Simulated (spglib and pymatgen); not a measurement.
An unreduced description of a crystal follows.

```
CELL_PARAMETERS angstrom
      4.52964     0.00000     7.40105
      0.00000    -4.52964     7.40105
     -4.52964    -4.52964    -7.40105
ATOMIC_POSITIONS crystal
  Co 0.90964 0.94988 0.04021
  In 0.90964 0.94988 0.54021
  In 0.10416 0.25536 0.73473
  In 0.71512 0.64440 0.34569
  In 0.60416 0.75536 0.73473
  In 0.21512 0.14440 0.34569
  Tm 0.40964 0.44988 0.54021
```

Problem. Reduce this cell to its standard setting and name the space group.

Solution. Tetragonal, point group 4/mmm, Pearson symbol tP7; the primitive cell holds 7 atoms. Sites, in one of the equivalent choices of origin:

Space group P4/mmm (No. 123); a = 4.530 Å, b = 4.530 Å, c = 7.401 Å, α = 90.00°, β = 90.00°, γ = 90.00°

```csv
atom,site,symmetry,x,y,z
Tm,1a,4/mmm,0.0000,0.0000,0.0000
In,1c,4/mmm,0.5000,0.5000,0.0000
In,4i,2mm.,0.0000,0.5000,0.3055
Co,1b,4/mmm,0.0000,0.0000,0.5000
```

Coordinates from mp-19911 of the Materials Project (computed, not measured). Worked out with spglib and pymatgen to 0.01 Å.
